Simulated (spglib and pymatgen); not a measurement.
# Li2MnF5 in C2/c

Space group C2/c (No. 15); a = 9.874 Å, b = 4.936 Å, c = 7.325 Å, α = γ = 90.00°, β = 112.21°

```csv
atom,site,symmetry,x,y,z
Li,8f,1,0.1342,0.4922,0.2414
Mn,4a,-1,0.0000,0.0000,0.0000
F,4e,2,0.0000,0.2164,0.7500
F,8f,1,0.0869,0.3129,0.4539
F,8f,1,0.1805,0.1519,0.1480
```

**Question.** Expand the sites to the full conventional cell.

**Answer.** 32 atoms, in fractional coordinates:

| atom | x | y | z |
|---|---|---|---|
| Li | 0.1342 | 0.4922 | 0.2414 |
| Li | 0.1342 | 0.5078 | 0.7414 |
| Li | 0.3658 | 0.0078 | 0.7586 |
| Li | 0.3658 | 0.9922 | 0.2586 |
| Li | 0.6342 | 0.0078 | 0.7414 |
| Li | 0.6342 | 0.9922 | 0.2414 |
| Li | 0.8658 | 0.4922 | 0.2586 |
| Li | 0.8658 | 0.5078 | 0.7586 |
| Mn | 0.0000 | 0.0000 | 0.0000 |
| Mn | 0.0000 | 0.0000 | 0.5000 |
| Mn | 0.5000 | 0.5000 | 0.0000 |
| Mn | 0.5000 | 0.5000 | 0.5000 |
| F | 0.0000 | 0.2164 | 0.7500 |
| F | 0.0000 | 0.7836 | 0.2500 |
| F | 0.5000 | 0.2836 | 0.2500 |
| F | 0.5000 | 0.7164 | 0.7500 |
| F | 0.0869 | 0.3129 | 0.4539 |
| F | 0.0869 | 0.6871 | 0.9539 |
| F | 0.4131 | 0.1871 | 0.5461 |
| F | 0.4131 | 0.8129 | 0.0461 |
| F | 0.5869 | 0.1871 | 0.9539 |
| F | 0.5869 | 0.8129 | 0.4539 |
| F | 0.9131 | 0.3129 | 0.0461 |
| F | 0.9131 | 0.6871 | 0.5461 |
| F | 0.1805 | 0.1519 | 0.1480 |
| F | 0.1805 | 0.8481 | 0.6480 |
| F | 0.3195 | 0.3481 | 0.8520 |
| F | 0.3195 | 0.6519 | 0.3520 |
| F | 0.6805 | 0.3481 | 0.6480 |
| F | 0.6805 | 0.6519 | 0.1480 |
| F | 0.8195 | 0.1519 | 0.3520 |
| F | 0.8195 | 0.8481 | 0.8520 |

The structure is the DFT-relaxed one (GGA, GGA+U or r2SCAN) of Materials Project entry mp-556229. (spglib and pymatgen; tolerance 0.01 Å.)
